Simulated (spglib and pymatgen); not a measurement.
Film: Sc5Si3, P6₃/mcm (No. 193), a = b = 7.8950 Å, c = 5.8451 Å, α = β = 90.00°, γ = 120.00°.

Substrate: CaF2, Fm-3m (No. 225), a = b = c = 5.5160 Å, α = β = γ = 90.00°; face (110).

Q: How well do low-index faces of Sc5Si3 match CaF2 (110)? Give a small common cell within about 3 % in length and 1 % in angle.

A: This is not unique; one that fits is lattice matching after Zur and McGill, cells up to 250 Å², about 3 % in length and 1 % in angle, strain as put on the film; geometry alone, chemistry at the interface ignored.

```csv
film face,film meshes,substrate meshes,area (Å²),side 1 (Å),side 2 (Å),angle (°),strain 1 (%),strain 2 (%)
(001),4,10,215.2,7.80,27.58,90.0,-1.2,+0.8
(100),none,–,–,–,–,–,–,–
(110),none,–,–,–,–,–,–,–
(101),3,10,215.2,7.80,27.85,82.0,-1.2,+2.1
```

CaF2: Coordinates from mp-2741 of the Materials Project (computed, not measured).

Structure: Materials Project mp-7822, relaxed with DFT. Analysis: spglib and pymatgen, 0.01 Å.
